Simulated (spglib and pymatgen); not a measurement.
A powder of Cs$_{3}$CdBr$_{5}$ is tetragonal.

Simulated powder pattern, Cu Kα, λ = 1.54184 Å (kinematic, ideal powder, no thermal factors, no anomalous dispersion; the 18 strongest lines at most, above 1 %, up to 2θ = 90°):

```
2θ (°)  I/Imax (%)
------  ----------
21.50           23
22.26           10
26.10           22
26.58          100
29.02           20
29.24           36
34.56           15
34.94          9.4
38.62           12
39.59          9.0
41.83           17
42.15           14
43.82          8.2
45.19           15
47.89           11
51.07           13
53.95           20
57.23           10
```

What lattice and cell parameters give these lines?

Centring I, a = 9.6581 Å, b = 9.6581 Å, c = 15.9712 Å, α = 90.00°, β = 90.00°, γ = 90.00°. Lines: 21.50° (202), 22.26° (004), 26.10° (220), 26.58° (213), 29.02° (204), 29.24° (310), 34.56° (224), 34.94° (215), 38.62° (206), 39.59° (330), 41.83° (420), 42.15° (413), 43.82° (404), 45.19° (316), 47.89° (424), 51.07° (406), 53.95° (523), 57.23° (600). The structure behind the pattern has space group I4/mcm (No. 140); the lines alone need not fix it.

Coordinates from mp-1188465 of the Materials Project (computed, not measured). Analysis: spglib and pymatgen, 0.01 Å.
